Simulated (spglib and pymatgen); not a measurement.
Simulated powder pattern, Co Kα, λ = 1.79026 Å (kinematic, ideal powder, no thermal factors, no anomalous dispersion; the 14 strongest lines at most, above 1 %, up to 2θ = 90°):

| 2θ (°) | I/Imax (%) |
|---|---|
| 32.39 | 42 |
| 36.81 | 62 |
| 39.28 | 100 |
| 40.07 | 20 |
| 42.11 | 60 |
| 45.05 | 87 |
| 50.70 | 27 |
| 64.08 | 16 |
| 65.02 | 13 |
| 65.60 | 15 |
| 67.06 | 23 |
| 70.67 | 33 |
| 81.74 | 32 |
| 86.00 | 16 |

Problem. Which structure gives this pattern?
(A) Ni3(BiS)2, C2/m (No. 12), a = 11.1034 Å, b = 8.0480 Å, c = 7.9353 Å, α = γ = 90.00°, β = 133.84°
(B) Lu5Ni2Bi, I4/mcm (No. 140), a = b = 7.3895 Å, c = 13.4990 Å, α = β = γ = 90.00°
(C) LuNi4Au, F-43m (No. 216), a = b = c = 6.9176 Å, α = β = γ = 90.00°
(D) Lu(SiNi)2, I4/mmm (No. 139), a = b = 3.8870 Å, c = 9.4303 Å, α = β = γ = 90.00°

Solution. B, Lu5Ni2Bi, I4/mcm (No. 140), a = b = 7.3895 Å, c = 13.4990 Å, α = β = γ = 90.00°

Other candidates: LuNi4Au, DFT-relaxed, Materials Project mp-1072381; Ni3(BiS)2, DFT-relaxed, Materials Project mp-553994; Lu(SiNi)2, DFT-relaxed, Materials Project mp-12100.

Coordinates from mp-1210651 of the Materials Project (computed, not measured). (spglib and pymatgen; tolerance 0.01 Å.)
